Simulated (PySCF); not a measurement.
Gas-phase reaction: 2 GeH4 + N = 2 GeH3 + NH2

Computed with PySCF (xtb for GFN2) and rigid-rotor harmonic-oscillator thermochemistry at 1 bar. 6-31G* has spherical d functions here. Open shells (unrestricted): N (multiplicity 4), GeH3 (multiplicity 2), NH2 (multiplicity 2); the rest are closed-shell singlets. GFN2 has no spin-polarisation term. B3LYP is the form with VWN-RPA correlation. Ge: all electrons, no relativistic terms. GeH3: computed as isolated molecules; such fragments, hydroxides, amides, oligomers or adducts are transient or little studied in the gas. The harmonic model lacks anharmonicity and excited electronic states, which grow with temperature; levels with a mode under 35 cm⁻¹ are left out.

ΔH° and ΔS° at 298 K: B3LYP/6-31G* -15 kJ, 66 J/K; GFN2-xTB -238 kJ, 66 J/K; HF/6-31G* 120 kJ, 66 J/K.

Task: With the heat capacities included, give log10 K (1 bar) at 1000, 1200, 1800, 2000, 2500 K from B3LYP/6-31G*, GFN2-xTB, HF/6-31G*.

Result: 
```csv
T (K),B3LYP/6-31G*,GFN2-xTB,HF/6-31G*
1000,4.2,15.9,-2.9
1200,4.0,13.8,-1.9
1800,3.6,10.2,-0.3
2000,3.5,9.5,0.0
2500,3.3,8.1,0.5
```
